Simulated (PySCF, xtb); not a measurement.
Bonds broken one at a time in the series Si Br-NH2. All species are isolated molecules in the gas phase. One relaxed conformer stands for each flexible species; it need not be the lowest. Strings in code marks are SMILES.

Quantity: homolytic bond dissociation enthalpy at 298 K (no spin–orbit term), in kJ/mol. Enthalpy corrections at 298 K come from GFN2-xTB frequencies (xtb).

Level 1: M06-2X/6-31G* // B3LYP-D3(BJ)/def2-TZVP (PySCF)
Level 2: PBE/6-31G* // B3LYP-D3(BJ)/def2-TZVP (PySCF)
Level 3: HF/3-21G // B3LYP-D3(BJ)/def2-TZVP (PySCF)
Level 4: HF/6-31G* // B3LYP-D3(BJ)/def2-TZVP (PySCF)

| species | level 2 | level 3 | level 4 |
|---|---|---|---|
| Br–Si bond of `Br[Si](Br)(Br)Br`, giving `Br[Si](Br)Br` and `[Br]` | 352.8 | 183.0 | 256.3 |
| Si–Br bond of `N[Si](Br)(Br)Br`, giving `N[Si](Br)Br` and `[Br]` | 366.4 | 202.9 | 275.7 |
| N–Si bond of `N[Si](N)(Br)Br`, giving `N[Si](Br)Br` and `[NH2]` | 422.8 | 352.2 | 334.7 |

Problem. What does level 1 give for each?

Solution. 
- Br–Si bond of `Br[Si](Br)(Br)Br`, giving `Br[Si](Br)Br` and `[Br]`: 342.8
- Si–Br bond of `N[Si](Br)(Br)Br`, giving `N[Si](Br)Br` and `[Br]`: 360.5
- N–Si bond of `N[Si](N)(Br)Br`, giving `N[Si](Br)Br` and `[NH2]`: 456.0
